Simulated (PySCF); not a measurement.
Gas-phase reaction: Sn(CH3)4 → SnH2 + C4H10 (n-butane)

Energies from PySCF (xtb for GFN2), thermal terms from the rigid-rotor harmonic-oscillator model, ideal gas at 1 bar. † marks an energy on the PBE0/def2-TZVP geometry and frequencies; other levels use their own. MP2 and CCSD(T) freeze the core. All species are closed-shell singlets. Sn: scalar-relativistic def2 core potential, no spin-orbit coupling. SnH2: computed as isolated molecules; such fragments, hydroxides, amides, oligomers or adducts are transient or little studied in the gas. MP2 isn't extrapolated to the basis-set limit. CCSD(T) isn't extrapolated to the basis-set limit.

```tsv
level	ΔH°(298 K), kJ
BLYP/def2-TZVP†	84
CCSD(T)/def2-SVP†	74
GFN2-xTB	-218
M06-2X/def2-TZVP†	136
MP2/def2-TZVPP†	158
PBE/def2-SVP	?
PBE0/def2-SVP†	?
PBE0/def2-TZVP	?
LDA/def2-TZVP†	?
ωB97M-V/def2-TZVP†	123
```

### Question
Some entries are withheld; supply them.

### Answer

- PBE/def2-SVP, ΔH°(298 K), kJ: 78
- PBE0/def2-SVP†, ΔH°(298 K), kJ: 84
- PBE0/def2-TZVP, ΔH°(298 K), kJ: 114
- LDA/def2-TZVP†, ΔH°(298 K), kJ: 126
